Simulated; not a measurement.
## Stack of W2NF2 MXene under WGe2N4, shifted by a third of the diagonal in a perpendicular field

Aim: how the stack of W2NF2 MXene under WGe2N4, shifted by a third of the diagonal screens a field along its normal, and what the field does to its bands. A positive field points along +c.

Method: plane-wave DFT, LDA, built-in PAW.

Report form: the programs' logs are mostly left out.

## Step 1: Set-up

The cell holds 12 atoms: 2 F, 3 W, 5 N and 2 Ge. Its edges and angles: a = 3.037 Å, b = 3.037 Å, c = 60.429 Å, α = 90.0°, β = 90.0°, γ = 120.0°. Regions: layer 1: W2NF2 MXene, 5 atoms (2 F, 2 W and 1 N); layer 2: WGe2N4, 7 atoms (4 N, 2 Ge and 1 W). Vacuum lies along c.

Structure file:

```xyz
12
Lattice="3.0370 0.0000 0.0000 -1.5185 2.6301 0.0000 0.0000 0.0000 60.4285" Properties=species:S:1:pos:R:3
F     0.0000    1.7534   22.8500
W     1.5185    0.8767   23.8520
N     0.0000    0.0000   25.0570
W     0.0000    1.7534   26.2620
F     1.5185    0.8767   27.2640
N     0.0000    1.7534   30.2140
Ge    1.5185    0.8767   30.8017
N     1.5185    0.8767   32.6417
W     0.0000    1.7534   33.8962
N     1.5185    0.8767   35.1507
Ge    1.5185    0.8767   36.9907
N     0.0000    1.7534   37.5785
```

## Step 2: Relaxation

The starting cell is a guess, so the in-plane lattice and the atoms are relaxed first, with the slab cut off from its images along the normal.

The input, input.yaml:

```yaml
crystal:
  lattice:
    - [3.036954, 0.0, 0.0]
    - [-1.518477, 2.6300793141, 0.0]
    - [0.0, 0.0, 60.4285053673]
  atoms:
    - { symbol: F, position: [0.3333333333, 0.6666666667, 0.3781328011] }
    - { symbol: W, position: [0.6666666667, 0.3333333333, 0.3947143407], spin: 1.0 }
    - { symbol: "N", position: [0.0, 0.0, 0.4146551075] }
    - { symbol: W, position: [0.3333333333, 0.6666666667, 0.4345958743], spin: 1.0 }
    - { symbol: F, position: [0.6666666667, 0.3333333333, 0.451177414] }
    - { symbol: "N", position: [0.3333333333, 0.6666666667, 0.4999954343] }
    - { symbol: Ge, position: [0.6666666667, 0.3333333333, 0.509722038] }
    - { symbol: "N", position: [0.6666666667, 0.3333333333, 0.5401712439] }
    - { symbol: W, position: [0.3333333333, 0.6666666667, 0.5609313166] }
    - { symbol: "N", position: [0.6666666667, 0.3333333333, 0.5816913893] }
    - { symbol: Ge, position: [0.6666666667, 0.3333333333, 0.6121405952] }
    - { symbol: "N", position: [0.3333333333, 0.6666666667, 0.6218671989] }
  periodic: [true, true, false]
magnetization:
  spin_polarized: true
kpoints:
  mp_grid: { grid: [12, 12, 1] }
hamiltonian:
  xc: lda
scf:
  occupations: { method: fermi_dirac, width: 0.05 }
  convergence: { dr2_threshold: 1.0e-09 }
relax:
  f_tol: 0.004
  max_steps: 90
  cell: {}
output:
  write_potential: true
  write_density: true
  volumetric_format: npy
```

Run with:

```console
> dft run input.yaml --threads 4 --pin off --max-ram 12288MiB --backend cpu --events-out ev --progress --plain --runs-dir out
```

Run time: 16 min. Hardware: 4 threads of AMD EPYC 7R43, shared host; peak memory 1.8 GiB.

Relaxation path:

```
step  energy less that of the first step (eV)  largest force component (eV/Å)  volume (Å³)
   1                                   0.0000                          4.3927       482.67
   2                                  -1.5309                          2.5146       473.64
   3                                  -2.4476                          1.3406       461.28
   4                                  -3.0154                          1.1637       446.32
   5                                  -3.1835                          0.8285       437.52
   6                                  -3.2305                          0.2539       434.82
   7                                  -3.2373                          0.0559       434.66
   8                                  -3.2380                          0.0038       434.49
   9                                  -3.2379                          0.0025       434.57
 10*                                  -3.2012                          0.0034       434.57
  11                                  -3.2029                          0.0218       433.70
  12                                  -3.2028                          0.0045       433.73
  13                                  -3.2028                          0.0001       433.73
 14*                                  -3.2017                          0.0001       433.73
```

Relaxation steps marked * repeat the geometry before them on a plane-wave basis chosen anew for their cell, so energy and pressure can jump there.

Forces are held to the 6 operations that the run works with; a distortion that breaks them can't arise in this run.

```
cell as run  before  after  change
      a (Å)   3.037  2.879  -5.2 %
      b (Å)   3.037  2.879  -5.2 %
```

The atoms that moved most (Å, along periodic axes as changes of fractional coordinates times the final cell, across vacuum about the mean position):

```
atom     dx     dy      dz  length
  F1  0.000  0.000  -0.932   0.932
  F5  0.000  0.000   0.460   0.460
  W2  0.000  0.000  -0.439   0.439
  N3  0.000  0.000  -0.236   0.236
 N12  0.000  0.000   0.233   0.233
  N8  0.000  0.000   0.187   0.187
 Ge7  0.000  0.000   0.177   0.177
  W9  0.000  0.000   0.168   0.168
```

Final coordinates:

```cif
data_structure
_symmetry_space_group_name_H-M 'P 1'
_symmetry_Int_Tables_number 1
_cell_length_a 2.8789
_cell_length_b 2.8789
_cell_length_c 60.4285
_cell_angle_alpha 90.000
_cell_angle_beta 90.000
_cell_angle_gamma 120.000
_cell_volume 433.73
loop_
_atom_site_label
_atom_site_type_symbol
_atom_site_fract_x
_atom_site_fract_y
_atom_site_fract_z
_atom_site_occupancy
F1 F 0.33333 0.66667 0.36270 1
W2 W 0.66667 0.33333 0.38744 1
N3 N 0.00000 0.00000 0.41076 1
W4 W 0.33333 0.66667 0.43407 1
F5 F 0.66667 0.33333 0.45880 1
N6 N 0.33333 0.66667 0.50172 1
Ge7 Ge 0.66667 0.33333 0.51266 1
N8 N 0.66667 0.33333 0.54327 1
W9 W 0.33333 0.66667 0.56372 1
N10 N 0.66667 0.33333 0.58416 1
Ge11 Ge 0.66667 0.33333 0.61477 1
N12 N 0.33333 0.66667 0.62572 1
```

This step gave:

* energy at zero smearing: -42278.6661 eV

The lattice constant a goes from 3.037 to 2.879 Å.

## Step 3: Single point, field 0, start network

A sawtooth potential applies the field, turning back in the middle of the vacuum. With the dipole correction the typed value is the field outside the slab. The induced dipole is small, so the SCF threshold is tight.

The cell differs from the one that the last finished run ended in (c 60.429 → 33.894 Å).

The input, input.yaml:

```yaml
crystal:
  lattice:
    - [2.8788847467, 0.0, 0.0]
    - [-1.4394423734, 2.4931873252, 0.0]
    - [0.0, 0.0, 33.8938388385]
  atoms:
    - { symbol: F, position: [0.3333333333, 0.6666666667, 0.2655349854] }
    - { symbol: W, position: [0.6666666667, 0.3333333333, 0.3096457451] }
    - { symbol: "N", position: [0.0, 0.0, 0.3512113033] }
    - { symbol: W, position: [0.3333333333, 0.6666666667, 0.3927805606] }
    - { symbol: F, position: [0.6666666667, 0.3333333333, 0.4368602575] }
    - { symbol: "N", position: [0.3333333333, 0.6666666667, 0.5133932915] }
    - { symbol: Ge, position: [0.6666666667, 0.3333333333, 0.5328847252] }
    - { symbol: "N", position: [0.6666666667, 0.3333333333, 0.5874622626] }
    - { symbol: W, position: [0.3333333333, 0.6666666667, 0.6239151795] }
    - { symbol: "N", position: [0.6666666667, 0.3333333333, 0.6603683721] }
    - { symbol: Ge, position: [0.6666666667, 0.3333333333, 0.7149414484] }
    - { symbol: "N", position: [0.3333333333, 0.6666666667, 0.7344650146] }
kpoints:
  mp_grid: { grid: [18, 18, 1] }
  band_path:
    path: [[0, 0, 0], [0.5, 0, 0], [0.33333333, 0.33333333, 0], [0, 0, 0]]
    npoints: 16
hamiltonian:
  xc: lda
scf:
  occupations: { method: fermi_dirac, width: 0.02585 }
  convergence: { dr2_threshold: 1.0e-10 }
efield:
  axis: 3
  dipole_correction: true
  ramp_position: 0.97
  ramp_width: 0.06
  amplitude: 0
output:
  dos: { projected: true, e_range: [-6, 5] }
  bader: true
  write_potential: true
  write_density: true
  volumetric_format: npy
  elf: true
```

It took 96 s on 4 threads; peak memory 1.1 GiB.

This step gave:

* energy at zero smearing: -42278.6879 eV
* work function, upper face: 5.257 eV
* work function, lower face: 5.190 eV
* dipole along the normal: -0.002671 e·Å
* step between the vacuum levels: 0.06735 eV

Running mean over a fixed 2.7 Å (it still follows the layers) of the planar mean; the ramp of the sawtooth is left out. Table of electron's electrostatic potential energy less the Fermi level by z:

z (Å), electron's electrostatic potential energy less the Fermi level (eV) and a bar from the least value:
```
        4        5.2 ##############################
        5        5.2 ##############################
        6        5.2 ##############################
        7        5.0 ##############################
        8        1.7 #########################
        9       -4.9 ###############
       10      -12.7 ###
       11      -14.0 #
       12      -13.4 ##
       13      -13.9 #
       14      -12.0 ####
       15       -3.2 #################
       16       -0.5 #####################
       17       -6.2 #############
       18       -9.9 #######
       19       -9.2 ########
       20      -10.6 ######
       21      -14.5 
       22      -12.1 ####
       23       -8.6 #########
       24      -10.2 #######
       25       -7.9 ##########
       26       -0.3 ######################
       27        5.0 ##############################
       28        5.2 ##############################
       29        5.3 ##############################
       30        5.3 ##############################
```

The density of states has structure finer than the step of the table below, so its rows give means over 0.2 eV, whole bins alone (the curve runs from -6 to 1.99 eV). Peaks (eV: height): -3.93: 8.69, -3.44: 11.5, -3.35: 9.52, -2.11: 10.7, 1.33: 9.27, 1.64: 11.9, 1.83: 10.7.

The density of states by energy, zero at the Fermi level; means over each step:

```
energy (eV)  density of states (states/eV a cell)
       -5.8                                  4.30
       -5.6                                  4.06
       -5.4                                  4.04
       -5.2                                  3.70
       -5.0                                  3.68
       -4.8                                  4.44
       -4.6                                  4.67
       -4.4                                  4.66
       -4.2                                  5.46
       -4.0                                  6.25
       -3.8                                  4.98
       -3.6                                  5.47
       -3.4                                  8.57
       -3.2                                  4.86
       -3.0                                  2.98
       -2.8                                  2.57
       -2.6                                 0.489
       -2.4                                  1.40
       -2.2                                  4.18
       -2.0                                  5.74
       -1.8                                  4.09
       -1.6                                  2.16
       -1.4                                  2.53
       -1.2                                  2.44
       -1.0                                  2.21
       -0.8                                  2.54
       -0.6                                  2.89
       -0.4                                  2.45
       -0.2                                  1.93
        0.0                                  2.08
        0.2                                  1.71
        0.4                                  1.61
        0.6                                  2.76
        0.8                                  2.99
        1.0                                  3.49
        1.2                                  5.56
        1.4                                  5.34
        1.6                                  5.73
        1.8                                  7.33
```

Projected DOS per atom over height of the atomic layer and energy from the Fermi level. Layers: F W N W F N Ge N W N Ge N from below.

Ten even steps from '_' (0.00 states/eV) to '@' (2.02 states/eV), each cell a mean:
```
__**__**__......**......
..@@__@@..______..______
__@@__@@________________
__**__**________________
__--__--________________
__==__==________________
__==__++________________
__==..==________________
__==__==________..______
__::__::________--______
__==..==________**______
__==..==________##______
__..__..________________
__..__..__::__::__::__::
__::__::__**__==..==__##
__..__..__**__==::--__++
__..__..__==__++--++__==
__..__..__--__++::++__==
__________--__--::--__--
____::____::__::::::__::
__..==..__::__......__::
____--____--..::::::..--
```
Columns: height of the atomic layer (Å) from 9 to 24.9 (not evenly spaced); rows upwards: energy from the Fermi level (eV) from -5.96 to 1.96.

The electronic bands at the labelled points (eV, zero at the Fermi level):

```
  point  band 52  band 53  band 54  band 55  band 56  band 57  band 58  band 59
      Γ    -1.52    -1.52    -0.98    -0.83    -0.09    -0.09     0.66     0.66
halfway    -1.89    -1.82    -1.00    -0.33     0.23     0.89     1.17     1.22
      M    -2.39    -2.13     1.35     1.59     1.98     2.16     2.32     2.64
halfway    -1.75    -1.74     0.75     1.01     1.40     1.52     2.35     2.40
      K    -1.20    -0.51    -0.48    -0.47     1.05     1.06     1.46     2.41
halfway    -2.53    -2.02    -1.36    -0.77     0.87     1.47     1.56     1.66
      Γ    -1.52    -1.52    -0.98    -0.83    -0.09    -0.09     0.66     0.66
```

Valence density in the ca plane at fractional y = 0.333, with atoms of W and F and Ge and N within 0.2 Å of it. It is the smooth field of the valence electrons, not physical close to the nuclei.

Ten steps, logarithmic in the rise over the least value, from '0' (0 e/Å³) to '9' (40 e/Å³), each cell a mean:
```
13442111111112320000012321122211122221123210
25554100011125652000026852244421134432378510
35554200001125762000038972344421134442489610
24554100011124542000025752234321124432267410
13432111111112210000112221122211122211122210
11111111122210000000111110001112211100011111
11111122123210000000111100000123211000011111
11211111122210000000111110001112211100011110
```
Columns run along c (16.0 Å, from fractional 0.29 to 0.76 of the cell), rows up along a (2.9 Å). Atoms in or near the plane, at fractional coordinates: W at (0.31, 0.67), F at (0.44, 0.67), Ge at (0.53, 0.67), N at (0.59, 0.67), N at (0.66, 0.67), Ge at (0.71, 0.67).

ELF in the ca plane at fractional y = 0.333, with atoms of W and F and Ge and N within 0.2 Å of it. It is the smooth field of the valence electrons, not physical close to the nuclei.

Values, 5 rows by 16 columns, each cell a mean:
```
0.00 0.00 0.00 0.00 0.00 0.00 0.04 0.13 0.50 0.42 0.23 0.28 0.41 0.72 0.11 0.29
0.00 0.00 0.00 0.00 0.00 0.00 0.01 0.13 0.48 0.49 0.13 0.31 0.51 0.70 0.18 0.16
0.00 0.00 0.00 0.00 0.00 0.00 0.04 0.13 0.50 0.42 0.23 0.27 0.41 0.72 0.11 0.29
0.00 0.00 0.00 0.00 0.00 0.01 0.22 0.45 0.24 0.32 0.52 0.33 0.20 0.15 0.14 0.61
0.00 0.00 0.00 0.00 0.00 0.01 0.22 0.45 0.24 0.32 0.52 0.33 0.20 0.15 0.14 0.61
```
Columns run along c (16.0 Å, from fractional 0.05 to 0.52 of the cell), rows up along a (2.9 Å). Atoms in or near the plane, at fractional coordinates: W at (0.31, 0.67), F at (0.44, 0.67).

Electrostatic potential energy in the ca plane at fractional y = 0.333, with atoms of W and F and Ge and N within 0.2 Å of it. With pseudopotentials it is smooth inside the atoms' cores, unlike the true potential.

Ten even steps from '0' (-45 eV) to '9' (11 eV), each cell a mean:
```
99999999999999999852126888877787689999864347
99999999999999998620003789888862149999742125
99999999999999998610002789988850028999731024
99999999999999998720003789888873259999742135
99999999999999999863236888877788799999864457
99999999999999999887778888754678999999887788
99999999999999999988888887643578999999988889
99999999999999999887678888755688999999887778
```
Columns run along c (16.0 Å, from fractional 0.09 to 0.57 of the cell; values clipped at the 3rd and 97th percentile), rows up along a (2.9 Å). Atoms in or near the plane, at fractional coordinates: W at (0.31, 0.67), F at (0.44, 0.67), Ge at (0.53, 0.67).

The work function of the upper face is 5.26 eV.

## Step 4: Atoms held, field 0.05 V/Å

Changes to input.yaml since step 3:

```diff
@@ -33,6 +33,4 @@
   ramp_width: 0.06
-  amplitude: 0
+  amplitude: 0.05
 output:
-  dos: { projected: true, e_range: [-6, 5] }
-  bader: true
   write_potential: true
@@ -40,2 +38 @@
   volumetric_format: npy
-  elf: true
```

It took 70 s on 4 threads; peak memory 1 GiB; 4.5 min of CPU time.

The dipole is 0.0263 e·Å, 0.0290 e·Å from its value without field.

## Step 5: Atoms held, field -0.05 V/Å

Changes to input.yaml since step 4:

```diff
@@ -33,3 +33,3 @@
   ramp_width: 0.06
-  amplitude: 0.05
+  amplitude: -0.05
 output:
```

Run time: 67 s. Hardware: 4 threads; peak memory 1.1 GiB.

The dipole is -0.0317 e·Å, -0.0290 e·Å from its value without field.

## Step 6: Single point, field 0.1 V/Å

Changes to input.yaml since step 5:

```diff
@@ -31,5 +31,5 @@
   dipole_correction: true
-  ramp_position: 0.97
-  ramp_width: 0.06
-  amplitude: -0.05
+  ramp_position: 0.9531
+  ramp_width: 0.098
+  amplitude: 0.1
 output:
```

Elapsed: 65 s, on 4 threads; peak memory 1 GiB.

The dipole is 0.0554 e·Å, 0.0580 e·Å from its value without field.

## Step 7: Atoms held, field 0.2 V/Å

Changes to input.yaml since step 6:

```diff
@@ -33,3 +33,3 @@
   ramp_width: 0.098
-  amplitude: 0.1
+  amplitude: 0.2
 output:
```

Run time: 66 s. Hardware: 4 threads; peak memory 1.1 GiB; 4.3 min of CPU time.

The dipole is 0.114 e·Å, 0.116 e·Å from its value without field.

## Step 8: Atoms held, field 0.3 V/Å

Changes to input.yaml since step 7:

```diff
@@ -31,6 +31,8 @@
   dipole_correction: true
-  ramp_position: 0.9531
-  ramp_width: 0.098
-  amplitude: 0.2
+  ramp_position: 0.951
+  ramp_width: 0.1022
+  amplitude: 0.3
 output:
+  dos: { projected: true, e_range: [-6, 5] }
+  bader: true
   write_potential: true
@@ -38 +40,2 @@
   volumetric_format: npy
+  elf: true
```

Run time: 94 s. Hardware: 4 threads; peak memory 1.1 GiB.

The dipole is 0.172 e·Å, 0.175 e·Å from its value without field.

[end of part 1 of 2]

[Logs are printed without paths, hosts, clocks, repeated set-up lines and the standing remarks that a program may print on its own settings, such as how far it seeks lower states.]

[Hosts, paths, dates, database ids (printed as entryN), source tags and the programs' standing remarks are cut or masked in the printed files.]

[Maps of the electrostatic potential energy from the program leave out the sawtooth potential of an applied field or a dipole correction, so their vacuum need not be flat; planar profiles and work functions include it.]

[The density of states shown here was stored with 400 of the rows of the run's finer table, so its peaks can read low, often by over a quarter, or be missed, and its means over a window can be off by a tenth or more.]
